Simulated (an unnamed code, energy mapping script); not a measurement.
**Ca3Gd: energy mapping under LDA+U (6.6 eV)**

Aim: the exchange couplings of Ca3Gd from the energies of a few collinear orders, and the ordering temperature that they give.

Method: LDA with U = 6.6 eV on Gd f, ortho-atomic projectors; plane waves, U on orthogonalised atomic orbitals unless named otherwise, collinear spin, no spin–orbit coupling, in the unnamed code.

## 1. Set-up

It takes space group Fm-3m (No. 225, cubic). Conventional cell: a = 8.544 Å, b = 8.544 Å, c = 8.544 Å, α = 90.00°, β = 90.00°, γ = 90.00°. Nearest to Gd lie 8 Ca at 3.70 Å. Ca has 8 Ca at 3.70 Å nearest. Nearest to Ca lie 4 Gd at 3.70 Å and 4 Ca at 3.70 Å. invented: GdMg3 (Fm-3m) with Ca for Mg. Farther neighbours are not listed.

This cell was built for the study (invented: GdMg3 (Fm-3m) with Ca for Mg), not taken from an experiment; the compound need not form in this structure.

The cell was relaxed beforehand in the unnamed code under PBE with U = 6.9 eV on Gd f, ortho-atomic projectors, from parallel moments.

The U corrects the self-interaction that lets semilocal functionals spread d and f electrons too far. Its value here is typed, not computed.

## 2. Probe run

One run in the crystal's own cell, under PBEsol with U = 6.6 eV on Gd f, ortho-atomic projectors, shows which elements keep a moment. Transition or f elements with 0.3 μB or more enter the spin model; moments induced on other atoms do not.

input.yaml

```yaml
crystal:
  lattice:
    - [0.0, 4.271880761, 4.271880761]
    - [4.271880761, 0.0, 4.271880761]
    - [4.271880761, 4.271880761, 0.0]
  atoms:
    - { symbol: Gd, position: [0.0, 0.0, 0.0], spin: 7.0 }
    - { symbol: Ca, position: [0.5, 0.5, 0.5] }
    - { symbol: Ca, position: [0.25, 0.25, 0.25] }
    - { symbol: Ca, position: [0.75, 0.75, 0.75] }
magnetization:
  spin_polarized: true
kpoints:
  mp_grid: { grid: [8, 8, 8] }
hamiltonian:
  xc: pbesol
  hubbard:
    sites: [{ species: Gd, l: f, u_eff: 6.6 }]
    projectors: ortho-atomic
scf:
  occupations: { method: fermi_dirac, width: 0.1 }
output:
  eigenvalues: true
```

Launch:

```sh
$ dft run input.yaml --threads 4 --pin off --max-ram 8192MiB --backend cpu --events-out ev --progress --plain --runs-dir out
```

Numbers of over 12 decimals in the logs are rounded to 6 here.

Output:

```text
Engine: dft, aarch64-unknown-linux-gnu
Pseudopotentials: kind: paw
Pseudopotential: Gd, paw, valence charge 18, recommended cutoff 420 eV (normal), Gd.paw
Pseudopotential: Ca, paw, valence charge 10, recommended cutoff 420 eV (normal), Ca.paw
Functional definition: PBEsol
  exchange = pbesol_x
  correlation = pbesol_c
Crystal: 4 atoms, lattice volume = 155.915 Å³
Basis set: ecut = 420 eV, 3071 PW (Γ)
Bands: 33, of which v1, the nominal top of the filled ones, is band 24 counted from 1 (23 counted from 0)
Symmetry: 48 space group operations
Space group: Fm-3m (ITA 225), of the structure as read, at distance tolerance 5.4e-5 Å
Magnetic group: BNS 225.116 (UNI 1618), of the structure as read, at distance tolerance 5.4e-5 Å
k-points: 29 of 512
Non-local potential: Gd, projectors of the file, l = 0: 3, l = 1: 2, l = 2: 2, l = 3: 3
Non-local potential: Ca, projectors of the file, l = 0: 3, l = 1: 2, l = 2: 2
PAW form: soft (Blöchl's): semilocal exchange-correlation on the pseudo side does not see the compensation charge
PAW frozen core: Gd, regenerated for the run's functional, and the local potential with it (the file was generated under x = pbe(κ = 0.804, μ = 0.219515), c = pbe(β = 0.066725))
PAW frozen core: Ca, regenerated for the run's functional, and the local potential with it (the file was generated under x = pbe(κ = 0.804, μ = 0.219515), c = pbe(β = 0.066725))
PAW one-centre angular grid: Gd, 590 points (default); XC on 64 Gauss nodes
PAW one-centre angular grid: Ca, 110 points (default); XC on 64 Gauss nodes
Initial density: superposition of atomic densities (chi_scale 0.1, normalization cell)
Starting moments: Σ|m| = 7 μB on 1 of 4 sites
Initial wavefunctions: pseudopotential atomic-orbital guess
Functional: x = pbesol(κ = 0.804, μ = 0.123457), c = pbesol(β = 0.046)
SCF iter   1: F=—  HF=-14607.087054 eV  |F-HF|=—  |Δ(HF+E_count)|=         —  Δρ=2.99e-2 (↑6.49e-3 ↓2.99e-2)  dr2=1.51e0  dr2_m=4.17e-1  M=7.656 μB ∫|m|=7.656 μB  β_m=0.30  ethr=3.10e-3  ⟨swp⟩=12.6  Hψ=10709  notcnv=0
Mixer restart at iter 1: flushing history
preconditioner: auto → Kerker (q_TF=auto, 2.242 Å⁻¹)  [metal: Δε(μ)=0.019 eV  Ē_g=2.872 eV  σ=0.100 eV  W_gap=0.05  n_scr=26 (ndim 8)  ℏωp=8.9 eV  f_vac=0.000  D(μ)=5.86/eV (n_scr^D=58)]
spin=Collinear: Kerker preconditioning applied to the charge; magnetization (m = ρ↑ − ρ↓) channel mixes plain (no charge-response kernel on spin).
SCF iter   2: F=—  HF=-14607.967705 eV  |F-HF|=—  |Δ(HF+E_count)|=   8.81e-1  Δρ=1.99e-2 (↑6.92e-3 ↓1.99e-2)  dr2=5.42e-1  dr2_m=2.33e-1  M=7.755 μB ∫|m|=7.755 μB  β_m=0.63  ethr=3.10e-3  ⟨swp⟩=5.9  Hψ=4701  notcnv=0  defer=16
[...]
SCF iter   6: F=—  HF=-14608.650852 eV  |F-HF|=—  |Δ(HF+E_count)|=   8.80e-4  Δρ=3.22e-4 (↑3.22e-4 ↓2.30e-4)  dr2=5.46e-4  dr2_m=7.93e-5  M=8.407 μB ∫|m|=8.407 μB  β_m=0.93  ethr=6.96e-6  ⟨swp⟩=2.5  Hψ=2853  notcnv=0  defer=2
SCF iter   7: F=—  HF=-14608.651093 eV  |F-HF|=—  |Δ(HF+E_count)|=   2.41e-4  Δρ=7.76e-5 (↑7.76e-5 ↓7.22e-5)  dr2=1.27e-5  dr2_m=6.28e-6  M=8.449 μB ∫|m|=8.449 μB  β_m=0.97  ethr=1.14e-6  ⟨swp⟩=3.5  Hψ=3253  notcnv=0  defer=1
SCF iter   8: F=—  HF=-14608.651125 eV  |F-HF|=—  |Δ(HF+E_count)|=   3.25e-5  Δρ=3.05e-5 (↑2.16e-5 ↓3.05e-5)  dr2=2.14e-6  dr2_m=7.75e-7  M=8.466 μB ∫|m|=8.466 μB  β_m=0.98  ethr=2.64e-8  ⟨swp⟩=2.5  Hψ=3641  notcnv=0
SCF iter   9: F=—  HF=-14608.651131 eV  |F-HF|=—  |Δ(HF+E_count)|=   5.73e-6  Δρ=8.57e-6 (↑4.67e-6 ↓8.57e-6)  dr2=1.02e-7  dr2_m=4.29e-8  M=8.471 μB ∫|m|=8.471 μB  β_m=0.99  ethr=4.46e-9  ⟨swp⟩=3.0  Hψ=3582  notcnv=0
SCF iter  10: F=-14608.651131 eV  HF=-14608.651131 eV  |F-HF|=1.66e-8  |Δ(HF+E_count)|=   4.00e-7  Δρ=2.31e-6 (↑2.15e-6 ↓2.31e-6)  dr2=8.31e-9  dr2_m=5.79e-9  M=8.472 μB ∫|m|=8.472 μB  ethr=2.08e-10  ⟨swp⟩=8.4  Hψ=10404  notcnv=0
SCF 1 converged in 10 iterations: F = -14608.651131 eV  dr2 = 8.31e-9
[...]
SCF converged after 10 iterations
Magnetization: 8.4718 μB (28.2359 up, 19.7641 down)
Absolute magnetization: 8.4718 μB (∫|ρ↑−ρ↓|, with the PAW one-centre terms)
Spin contamination: 0.0418 ħ² per cell (⟨S²⟩ above its minimum at these occupations)
Per-site moments (μB) at R_I (Å): [(7.578364, 1.526067), (0.059743, 1.526067), (0.099859, 1.526067), (0.099859, 1.526067)]
Free energy (F): -14608.651131 eV
Harris-Foulkes:  -14608.651131 eV  (|F-HF|=1.66e-8)
Internal energy: -14608.467536 eV  (E = F + TS)
E sigma→0 (E₀):  -14608.559334 eV
Entropy (-TS):   -0.183596 eV (-45.899 meV/atom)
Fermi energy:    6.544661 eV
--- Per-component energies (eV) ---
  E_band       = -639.272751
  E_kinetic    = 1230.370323
  E_local      = -5027.715217  (includes V_loc(G=0)·N_el)
  E_nonlocal   = 482.776839
  E_hartree    = 1876.574045
  E_xc         = -633.983068
  E_vxc        = -756.435855  (∫ρ·V_xc dr)
  E_hubbard    = 0.026722  (on-site DFT+U / exact-exchange correction)
  E_vhub       = -23.029893  (the Hubbard potential's part of the band-sum identity)
  E_paw        = -8855.467001  (= ΣΔE_a)
  E_vpaw       = -298.382954  (= ΣTr[D̂ρ^β])
  E_aug_tail   = -0.000017  (compensation charges beyond the density's cutoff)
  E_ewald      = -3682.067715
  E_core_change = 1.017554  (= ΣΔE_core)
  E_smearing   = -0.183596  (= −TS)
  E_closure    = 0.000000  (closes the sum)
  Σ components = -14608.651131   (vs F -14608.651131, Δ=0.00e0)
--- Band table (eV; the first three rows and the last of 58) ---
  k-point 0 ↑: bands = [... 20 lower, -2.7042, -2.7042, -2.7042, 2.1571, 5.9656, 5.9656, 6.2079, 6.2079, ... 5 higher]
  k-point 1 ↑: bands = [... 20 lower, -2.7044, -2.7041, -2.7041, 2.2763, 5.9935, 5.9935, 6.0522, 6.2451, ... 5 higher]
  k-point 2 ↑: bands = [... 20 lower, -2.7049, -2.7040, -2.7040, 2.6237, 5.5290, 6.0421, 6.0421, 6.3800, ... 5 higher]
  k-point 28 ↓: bands = [... 20 lower, 7.2355, 7.4182, 7.4182, 7.6645, 7.9906, 8.3155, 8.3155, 8.4266, ... 5 higher]
Occupation matrices written to <dir>
```

Elapsed: 8.1 s, on 4 threads of Arm Neoverse V1, shared host; peak memory 0.67 GiB; 27 s of CPU time.

Spin moment in the sphere by atom:

```
atom  spin moment in the sphere (μB)
 Gd1                            7.58
 Ca2                            0.06
 Ca3                            0.10
 Ca4                            0.10
```

The run ends ferromagnetic; Gd carries the moments.

## 3. One set of occupation matrices for all orders

A corrected shell can settle in several orbital fillings. One parallel run, with an occupation width a fifth wider than the orders use, therefore is to supply the occupation matrices. All orders start from them.

input.yaml: that of step 2 with these lines changed.

```diff
@@ -15,3 +15,3 @@
 hamiltonian:
-  xc: pbesol
+  xc: lda
   hubbard:
@@ -20,3 +20,3 @@
 scf:
-  occupations: { method: fermi_dirac, width: 0.1 }
+  occupations: { method: fermi_dirac, width: 0.096 }
 output:
```

Output:

```text
[...]
Crystal: 4 atoms, lattice volume = 155.915 Å³
Basis set: ecut = 420 eV, 3071 PW (Γ)
Bands: 33, of which v1, the nominal top of the filled ones, is band 24 counted from 1 (23 counted from 0)
Symmetry: 48 space group operations
[...]
k-points: 29 of 512
[...]
Starting moments: Σ|m| = 7 μB on 1 of 4 sites
[...]
iter 1 solved again at ethr=2.81e-3 eV; its pass at ethr=3.10e-3 eV (dr2=1.35e0 eV) is discarded
[...]
SCF iter  11: F=-14444.014531 eV  HF=-14444.014531 eV  |F-HF|=9.09e-11  |Δ(HF+E_count)|=   5.16e-9  Δρ=2.59e-7 (↑2.37e-7 ↓2.59e-7)  dr2=3.49e-10  dr2_m=1.77e-11  M=8.297 μB ∫|m|=8.297 μB  ethr=4.77e-11  ⟨swp⟩=1.0  Hψ=4753  notcnv=0
SCF 1 converged in 11 iterations: F = -14444.014531 eV  dr2 = 3.49e-10
[...]
SCF converged after 11 iterations
an eigenvalue changed by more than its tolerance at an iteration that met the thresholds in force, so the SCF went on 1 time: the last check found none over its tolerance
Magnetization: 8.2975 μB (28.1487 up, 19.8513 down)
Absolute magnetization: 8.2975 μB (∫|ρ↑−ρ↓|, with the PAW one-centre terms)
[...]
Per-site moments (μB) at R_I (Å): [(7.535295981953, 1.526067), (0.052220, 1.526067), (0.087384, 1.526067), (0.087384, 1.526067)]
Free energy (F): -14444.014531 eV
[...]
Internal energy: -14443.842606 eV  (E = F + TS)
E sigma→0 (E₀):  -14443.928569 eV
Entropy (-TS):   -0.171925 eV (-42.981 meV/atom)
Fermi energy:    6.399220 eV
[...]
--- Band table (eV; the first three rows and the last of 58) ---
  k-point 0 ↑: bands = [... 20 lower, -2.8535, -2.8535, -2.8535, 2.0588, 5.8353, 5.8353, 6.0895, 6.0895, ... 5 higher]
  k-point 1 ↑: bands = [... 20 lower, -2.8538, -2.8535, -2.8535, 2.1784, 5.8659, 5.8659, 5.9374, 6.1264, ... 5 higher]
  k-point 2 ↑: bands = [... 20 lower, -2.8543, -2.8534, -2.8534, 2.5269, 5.4255, 5.9236, 5.9236, 6.2578, ... 5 higher]
  k-point 28 ↓: bands = [... 20 lower, 7.0466, 7.2345, 7.2345, 7.4694, 7.7440, 8.0762, 8.0762, 8.1940, ... 5 higher]
Occupation matrices written to <dir>
```

The job ended after 10 s (4 threads; peak memory 0.65 GiB).

This step gave:

| Quantity | Value |
| --- | --- |
| final state | ferromagnetic |
| electrons in the corrected shells | 6.995 e |
| largest moment | 7.535 μB |

## 4. Parallel start in cell A (8 atoms)

The parallel order is the zero of energy for this cell and mesh.

input.yaml

```yaml
crystal:
  lattice:
    - [0.0, -4.271880761, -4.271880761]
    - [-4.271880761, 0.0, -4.271880761]
    - [4.271880761, 4.271880761, -8.543761522]
  atoms:
    - { symbol: Gd, position: [0.5, 0.5, 0.5], spin: 7.0 }
    - { symbol: Gd, position: [0.0, 0.0, 0.0], spin: 7.0 }
    - { symbol: Ca, position: [0.75, 0.75, 0.75] }
    - { symbol: Ca, position: [0.25, 0.25, 0.25] }
    - { symbol: Ca, position: [0.125, 0.125, 0.625] }
    - { symbol: Ca, position: [0.625, 0.625, 0.125] }
    - { symbol: Ca, position: [0.375, 0.375, 0.875] }
    - { symbol: Ca, position: [0.875, 0.875, 0.375] }
magnetization:
  spin_polarized: true
kpoints:
  mp_grid: { grid: [8, 8, 8] }
hamiltonian:
  xc: lda
  hubbard:
    sites:
      - { species: Gd, l: f, u_eff: 6.6 }
      - { site: 0, l: f, u_eff: 6.6, starting_ns: [{ spin: up, occupation_matrix: gd1_major }, { spin: down, occupation_matrix: gd1_minor }] }
      - { site: 1, l: f, u_eff: 6.6, starting_ns: [{ spin: up, occupation_matrix: gd1_major }, { spin: down, occupation_matrix: gd1_minor }] }
    projectors: ortho-atomic
    occupation_matrices:
      gd1_major:
        matrix:
          - [0.999, 0.0, 0.0, 0.0, 0.0, 0.0, 0.0]
          - [0.0, 0.999, 0.0, 0.0, 0.0, 0.0, 0.0]
          - [0.0, 0.0, 0.999, 0.0, 0.0, 0.0, 0.0]
          - [0.0, 0.0, 0.0, 0.999, 0.0, 0.0, 0.0]
          - [0.0, 0.0, 0.0, 0.0, 0.999, 0.0, 0.0]
          - [0.0, 0.0, 0.0, 0.0, 0.0, 0.999, 0.0]
          - [0.0, 0.0, 0.0, 0.0, 0.0, 0.0, 0.999]
      gd1_minor:
        matrix:
          - [0.001, 0.0, 0.0, 0.0, 0.0, 0.0, 0.0]
          - [0.0, 0.001, 0.0, 0.0, 0.0, 0.0, 0.0]
          - [0.0, 0.0, 0.001, 0.0, 0.0, 0.0, 0.0]
          - [0.0, 0.0, 0.0, 0.001, 0.0, 0.0, 0.0]
          - [0.0, 0.0, 0.0, 0.0, 0.001, 0.0, 0.0]
          - [0.0, 0.0, 0.0, 0.0, 0.0, 0.001, 0.0]
          - [0.0, 0.0, 0.0, 0.0, 0.0, 0.0, 0.001]
scf:
  occupations: { method: fermi_dirac, width: 0.08 }
output:
  eigenvalues: true
  write_density: true
  write_potential: true
  elf: true
  volumetric_format: npy
```

Output:

```text
[...]
Crystal: 8 atoms, lattice volume = 311.830 Å³
Basis set: ecut = 420 eV, 6111 PW (Γ)
Bands: 66, of which v1, the nominal top of the filled ones, is band 48 counted from 1 (47 counted from 0)
Symmetry: 24 space group operations
[...]
k-points: 65 of 512
[...]
Starting moments: Σ|m| = 14 μB on 2 of 8 sites
[...]
SCF iter   5: F=—  HF=-28887.965146 eV  |F-HF|=—  |Δ(HF+E_count)|=   3.18e-2  Δρ=6.73e-4 (↑6.73e-4 ↓4.04e-4)  dr2=6.49e-3  dr2_m=3.65e-4  M=16.569 μB ∫|m|=16.569 μB  β_m=0.30  ethr=1.99e-5  ⟨swp⟩=4.3  Hψ=18741  notcnv=0  defer=280
[...]
spin-set hold released at iteration 5 (site moments contracting): the magnetisation degrees of freedom join the quasi-Newton model from the next iteration; the mixer history was flushed
SCF iter   6: F=—  HF=-28887.968731 eV  |F-HF|=—  |Δ(HF+E_count)|=   3.58e-3  Δρ=6.38e-4 (↑6.38e-4 ↓4.24e-4)  dr2=6.43e-3  dr2_m=2.25e-4  M=16.585 μB ∫|m|=16.585 μB  β_m=0.65  ethr=6.76e-6  ⟨swp⟩=4.0  Hψ=17385  notcnv=0  defer=242
[...]
SCF iter  12: F=-28887.976831 eV  HF=-28887.976831 eV  |F-HF|=6.92e-9  |Δ(HF+E_count)|=   8.10e-9  Δρ=7.19e-7 (↑6.95e-7 ↓7.19e-7)  dr2=5.88e-9  dr2_m=9.52e-11  M=16.615 μB ∫|m|=16.615 μB  ethr=8.68e-11  ⟨swp⟩=3.8  Hψ=18792  notcnv=0
SCF 1 converged in 12 iterations: F = -28887.976831 eV  dr2 = 5.88e-9
[...]
SCF converged after 12 iterations
Magnetization: 16.6155 μB (56.3077 up, 39.6923 down)
Absolute magnetization: 16.6155 μB (∫|ρ↑−ρ↓|, with the PAW one-centre terms)
[...]
Per-site moments (μB) at R_I (Å): [(7.538579, 1.526067), (7.538579, 1.526067), (0.053239, 1.526067), (0.053239, 1.526067), (0.087738, 1.526067), (0.087738, 1.526067), (0.087738, 1.526067), (0.087738, 1.526067)]
Free energy (F): -28887.976831 eV
[...]
Internal energy: -28887.739699 eV  (E = F + TS)
E sigma→0 (E₀):  -28887.858265 eV
Entropy (-TS):   -0.237132 eV (-29.642 meV/atom)
Fermi energy:    6.401872 eV
[...]
--- Specified on-site occupations, and those of the state reported ---
  electrons in the specified blocks: 14.0000 specified, 13.9900 found
  site 0 (l=f) ↓: largest change of an orbital's occupation 0.0008; electrons 0.0070 specified, 0.0017 found; spectral distance 0.0020
[...]
site 0 (l=f) ↑: largest change of an orbital's occupation 0.0001; electrons 6.9930 specified, 6.9933 found; spectral distance 0.0001
[...]
--- Band table (eV; the first three rows and the last of 130) ---
  k-point 0 ↑: bands = [... 44 lower, -2.8542, -2.8542, 2.0578, 3.6182, 4.0013, 5.8339, 5.8339, 5.9724, ... 14 higher]
  k-point 1 ↑: bands = [... 44 lower, -2.8542, -2.8542, 2.0879, 3.3903, 4.2543, 5.8422, 5.8422, 5.9694, ... 14 higher]
  k-point 2 ↑: bands = [... 44 lower, -2.8543, -2.8543, 2.1774, 3.0702, 4.6464, 5.8645, 5.8645, 5.9365, ... 14 higher]
  k-point 64 ↓: bands = [... 44 lower, 7.3794, 7.4400, 7.4825, 7.5131, 7.7608, 7.7979, 7.8438, 7.9043, ... 14 higher]
Occupation matrices written to <dir>
```

Elapsed: 1.7 min, on 4 threads; peak memory 2.3 GiB.

Spin moment in the sphere by atom:

```
atom  spin moment in the sphere (μB)
 Gd1                            7.54
 Gd2                            7.54
 Ca3                            0.05
 Ca4                            0.05
 Ca5                            0.09
 Ca6                            0.09
 Ca7                            0.09
 Ca8                            0.09
```

The run ends ferromagnetic.

Spin density in the ac plane at fractional y = 0.000, with atoms of Gd within 0.2 Å of it.

Ten even steps from '0' (0 e/Å³) to '9' (12 e/Å³), each cell a mean:
```
74000000000000003
00000000000000000
00000000000000000
00000000000000000
00000000000000000
00000000000000000
00000000000000000
00000000000000000
00000000000000000
00000000000000000
00000000000000000
00000000000000000
00000000000000000
00000000000000000
00000000000000000
00000000000000000
00000000000000000
00000000000000000
00000000000000000
00000000000000000
00000000000000000
00000000000000000
20000000000000002
93000000000000017
```
Columns run along a (6.0 Å), rows up along c (10.5 Å). Atoms in or near the plane, at fractional coordinates: Gd at (0.00, 0.00).

ELF in the ac plane at fractional y = 0.000, with atoms of Gd within 0.2 Å of it. It is the smooth field of the valence electrons, not physical close to the nuclei.

Values, 13 rows by 16 columns, each cell a mean:
```
0.69 0.79 0.67 0.28 0.17 0.36 0.53 0.56 0.55 0.55 0.54 0.42 0.22 0.24 0.57 0.74
0.27 0.27 0.21 0.18 0.29 0.45 0.52 0.47 0.39 0.37 0.42 0.49 0.48 0.37 0.25 0.23
0.23 0.17 0.18 0.27 0.41 0.51 0.47 0.29 0.14 0.09 0.11 0.18 0.33 0.49 0.50 0.38
0.09 0.22 0.32 0.26 0.14 0.17 0.28 0.24 0.11 0.07 0.07 0.07 0.11 0.26 0.31 0.15
0.12 0.55 0.81 0.81 0.62 0.20 0.10 0.26 0.32 0.24 0.17 0.16 0.21 0.32 0.32 0.12
0.20 0.16 0.35 0.46 0.39 0.16 0.12 0.33 0.54 0.55 0.49 0.44 0.46 0.52 0.55 0.43
0.54 0.46 0.33 0.24 0.21 0.26 0.39 0.54 0.56 0.40 0.22 0.15 0.15 0.18 0.28 0.44
0.21 0.44 0.53 0.47 0.42 0.42 0.48 0.52 0.43 0.17 0.11 0.38 0.62 0.60 0.39 0.14
0.07 0.18 0.31 0.21 0.12 0.11 0.13 0.20 0.28 0.19 0.09 0.30 0.66 0.78 0.72 0.31
0.13 0.29 0.37 0.21 0.09 0.07 0.06 0.07 0.15 0.31 0.33 0.20 0.14 0.17 0.16 0.10
0.28 0.42 0.51 0.48 0.34 0.20 0.14 0.15 0.25 0.42 0.53 0.50 0.36 0.23 0.17 0.19
0.39 0.27 0.23 0.35 0.48 0.50 0.45 0.43 0.47 0.52 0.49 0.33 0.19 0.23 0.38 0.44
0.58 0.77 0.52 0.19 0.25 0.47 0.56 0.57 0.58 0.57 0.48 0.26 0.16 0.50 0.81 0.68
```
Columns run along a (6.0 Å), rows up along c (10.5 Å). Atoms in or near the plane, at fractional coordinates: Gd at (0.00, 0.00).

[end of part 1 of 2]

[Logs and program files are shortened in this print: banners, set-up blocks, solver, clock and traceback lines can be left out without a mark of their own.]

[Logs are printed without paths, hosts, clocks, repeated set-up lines and the standing remarks that a program may print on its own settings, such as how far it seeks lower states.]

[Hosts, paths, dates, database ids (printed as entryN), source tags and the programs' standing remarks are cut or masked in the printed files.]

[Where a cell is said to come from a database of computed structures, the database is the Materials Project.]
